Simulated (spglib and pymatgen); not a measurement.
Space group Pm (No. 6); a = 5.146 Å, b = 3.167 Å, c = 5.484 Å, α = 90.00°, β = 90.04°, γ = 90.00°

```csv
atom,site,symmetry,x,y,z
Al,1b,m,0.0005,0.5000,0.6673
Ga,1b,m,0.4991,0.5000,0.3352
Ga,1a,m,0.4991,0.0000,0.8313
Ga,1a,m,0.9999,0.0000,0.1662
N,1b,m,0.1192,0.5000,0.3413
N,1a,m,0.1168,0.0000,0.8253
N,1a,m,0.6202,0.0000,0.1661
N,1b,m,0.6326,0.5000,0.6673
```

### Question
Do the factor-group analysis of the Γ-point phonons.

### Answer
Point group m, 8 atoms in the primitive cell, 24 modes. Γ = 16A' + 8A''. Acoustic: 2A' + A''. IR active: 14A' + 7A''. Raman active: 14A' + 7A''. Silent: none. (Labels as in phonopy's character tables, standard setting.)

The structure is the DFT-relaxed one (GGA, GGA+U or r2SCAN) of Materials Project entry mp-1228943. Analysis: spglib and pymatgen, 0.01 Å.
